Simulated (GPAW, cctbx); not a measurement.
# What do these deviations say about the bonding?

(PbSe)2(SrS)2, P4/nmm (no. 129, origin choice 1), a = 4.3397 Å, b = 4.3397 Å, c = 12.3402 Å, α = 90.00°, β = 90.00°, γ = 90.00°.

| atom | mult. | x | y | z |
| --- | --- | --- | --- | --- |
| Pb1 | 2 | 1/2 | 0 | 0.8695 |
| Sr1 | 2 | 1/2 | 0 | 0.3776 |
| Se1 | 2 | 0 | 1/2 | 0.8742 |
| S1 | 2 | 0 | 1/2 | 0.3777 |

The cell is a (PbSe)2(SrS)2 superlattice along [001] of the rock-salt type, started at the mean lattice constant and relaxed freely, with no substrate.

Absolute values of the static structure factors of the conventional cell from DFT (PBE, GPAW) against free spherical atoms, in electrons:

| hkl | d (Å) | free atoms | crystal |
| --- | --- | --- | --- |
| 001 | 12.340 | 81.89 | 81.75 |
| 002 | 6.170 | 8.16 | 8.12 |
| 003 | 4.113 | 98.47 | 98.20 |
| 101 | 4.094 | 39.75 | 39.65 |
| 102 | 3.550 | 128.52 | 127.68 |
| 004 | 3.085 | 288.64 | 289.50 |
| 110 | 3.069 | 289.86 | 290.71 |
| 103 | 2.985 | 22.83 | 22.96 |
| 111 | 2.978 | 75.93 | 75.71 |
| 112 | 2.748 | 7.50 | 7.50 |

**Question.** Which way does charge move, and which reflections show it best?

Project each element's phase sum on the total phase. |F| rises if density moves to atoms that scatter in phase and falls if it moves to atoms that scatter against it; the rule is for low angles, since changes of shape take over beyond. Where all elements are in phase the terms compete, and the compactness of the donor's and the acceptor's density matters too.

| hkl | Pb in phase | Sr in phase | Se in phase | S in phase | change (e) | (%) |
| --- | --- | --- | --- | --- | --- | --- |
| 001 | +1.4 | -1.4 | +1.4 | -1.4 | -0.14 | -0.2 |
| 002 | +0.1 | -0.1 | 0.0 | -0.1 | -0.03 | -0.4 |
| 003 | +1.6 | -1.3 | +1.4 | -1.3 | -0.27 | -0.3 |
| 101 | +1.5 | -1.4 | -1.4 | +1.4 | -0.10 | -0.3 |
| 102 | +2.0 | +2.0 | -2.0 | -2.0 | -0.84 | -0.7 |
| 004 | +2.0 | +2.0 | +2.0 | +2.0 | +0.87 | +0.3 |
| 110 | +2.0 | +2.0 | +2.0 | +2.0 | +0.85 | +0.3 |
| 103 | +1.3 | -1.5 | -1.4 | +1.5 | +0.13 | +0.6 |

Low-angle reflections that set elements apart and change by more than 0.05 e: 001, 003, 101, 102 and 103 (002 hardly moves and tells little). The signs fit a gain of density on Se and S and a loss on Pb and Sr. The best witness is 102, -0.7 %, where S enters with -2.0. The real-space density agrees: Voronoi charges Pb +0.37, Sr +0.28, Se -0.31, S -0.34 e. The shortest bond, Sr–S, has Δρ = +0.02 e/Å³ at its midpoint.

Measured cost of the runs behind these results (SrPbSeS), on shared hosts:

| program | run | level | atoms | k-mesh | cutoff | hardware | wall time |
| --- | --- | --- | --- | --- | --- | --- | --- |
| GPAW | relaxation | PBE | 8 | 5×5×2 | 570 eV | 4 MPI ranks of Arm Neoverse V1 | 1.7 min |
| GPAW | SCF and density | PBE | 8 | 6×6×2 | 450 eV | 4 MPI ranks of Arm Neoverse V1 | 36 s |
| cctbx | structure factors | – | – | – | – | 1 thread of Arm Neoverse V1 | 0.31 s |

Each time is that of one step. Some steps read the files of earlier runs, which need not all be listed here.
